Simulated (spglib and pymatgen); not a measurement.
# NaSnAu in Pnma

Space group Pnma (No. 62); a = 7.5293 Å, b = 4.5836 Å, c = 8.1022 Å, α = 90.00°, β = 90.00°, γ = 90.00°

```csv
atom,site,symmetry,x,y,z
Na,4c,.m.,0.0157,0.2500,0.8279
Sn,4c,.m.,0.1621,0.2500,0.4359
Au,4c,.m.,0.2941,0.2500,0.1232
```

In the conventional cell, repeated periodically, the Na atom at (0.0157, 0.2500, 0.8279) of the first cell is removed; no atom relaxes.

Which space group has the crystal after this change?

Monoclinic, point group m (order 2, from 8), Pearson symbol mP11. Sites in one of the equivalent settings:

Space group Pm (No. 6); a = 7.529 Å, b = 4.584 Å, c = 8.102 Å, α = 90.00°, β = 90.00°, γ = 90.00°

```
atom  site  symmetry       x       y       z
----  ----  --------  ------  ------  ------
Na      1b         m  0.9843  0.5000  0.1721
Na      1b         m  0.4843  0.5000  0.3279
Na      1a         m  0.5157  0.0000  0.6721
Sn      1a         m  0.6621  0.0000  0.0641
Sn      1b         m  0.3379  0.5000  0.9359
Sn      1b         m  0.8379  0.5000  0.5641
Sn      1a         m  0.1621  0.0000  0.4359
Au      1b         m  0.7059  0.5000  0.8768
Au      1a         m  0.2941  0.0000  0.1232
Au      1a         m  0.7941  0.0000  0.3768
Au      1b         m  0.2059  0.5000  0.6232
```

Structure: Materials Project mp-11253, relaxed with DFT. Worked out with spglib and pymatgen to 0.01 Å.
